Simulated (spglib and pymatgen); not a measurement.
## Sm$_{2}$MgSi$_{2}$: a form to analyse

This cell was written in a non-standard basis with a shifted origin.

```
Sm2MgSi2
1.0
   -3.86172     4.66054    -5.94027
   -7.39279    -3.91374    -1.39631
   -0.19959    10.56324    -3.68992
Mg Si Sm
2 4 4
Direct
  0.82618   0.69819   0.86947
  0.32618   0.19819   0.86947
  0.71059   0.31378   0.36947
  0.97941   0.81378   0.60065
  0.67295   0.58260   0.13829
  0.94177   0.08260   0.36947
  0.64691   0.37746   0.86947
  0.86399   0.51892   0.51093
  0.00545   0.01892   0.86947
  0.78837   0.87746   0.22801
```

Question: Reduce this cell to its standard setting and name the space group.

Answer: Tetragonal, point group 4/mmm, Pearson symbol tP10; the primitive cell holds 10 atoms. Sites, in one of the equivalent choices of origin:

Space group P4/mbm (No. 127); a = b = 7.302 Å, c = 4.313 Å, α = β = γ = 90.00°

```
atom  site  symmetry       x       y       z
----  ----  --------  ------  ------  ------
Sm      4h      m.2m  0.1793  0.3207  0.5000
Mg      2a     4/m..  0.0000  0.0000  0.0000
Si      4g      m.2m  0.3844  0.1156  0.0000
```

The structure is the DFT-relaxed one (GGA, GGA+U or r2SCAN) of Materials Project entry mp-1208848. Worked out with spglib and pymatgen to 0.01 Å.
